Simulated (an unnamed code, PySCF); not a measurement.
This unnamed-code input computes a BLYP/def2-TZVPD energy:

Input for the unnamed code:
```yaml
crystal:
  periodic: [false, false, false]
  atoms:
    - {symbol: Ge, position_ang: [-0.08027135, -0.03823055, 0.48885693]}
    - {symbol: O, position_ang: [0.56375199, -1.28176673, -0.83360902]}
    - {symbol: H, position_ang: [1.22471382, -0.78926245, -1.33354929]}
    - {symbol: O, position_ang: [-0.30119500, 1.40681380, -0.76537753]}
    - {symbol: H, position_ang: [-0.75648660, 1.01226333, -1.51798018]}
basis:
  gaussian:
    orbitals: def2-TZVPD
hamiltonian:
  xc: {name: BLYP}
total_charge: -1
magnetization: {spin_polarized: true, initial_magnetization: 1}
output: {forces: true}
```

Task: Write an input for the same energy in PySCF and say what it gives.

Result: 
```python
from pyscf import gto, scf, dft

mol = gto.M(
    atom='''
    Ge   -0.08027135   -0.03823055    0.48885693
    O     0.56375199   -1.28176673   -0.83360902
    H     1.22471382   -0.78926245   -1.33354929
    O    -0.30119500    1.40681380   -0.76537753
    H    -0.75648660    1.01226333   -1.51798018
    ''',
    basis='def2-tzvpd',
    charge=-1,
    spin=1,
    verbose=4,
)

mf = dft.UKS(mol, xc='blyp').density_fit(auxbasis='def2-universal-jkfit')
mf.grids.level = 3
mf.conv_tol = 1e-9
mf.max_cycle = 100
mf.max_memory = 1500
mf.kernel()
if not mf.converged:
    mf = mf.newton()
    mf.kernel(mf.make_rdm1())
for _ in range(2):
    mo, _, stable, _ = mf.stability(return_status=True)
    if stable:
        break
    mf.kernel(mf.make_rdm1(mo, mf.mo_occ))
mf.analyze()
```
It gives -2228.82901 Eh, and the unnamed code -2228.82893 Eh, a difference of 0.08 mEh, from the treatment of integrals and grids.
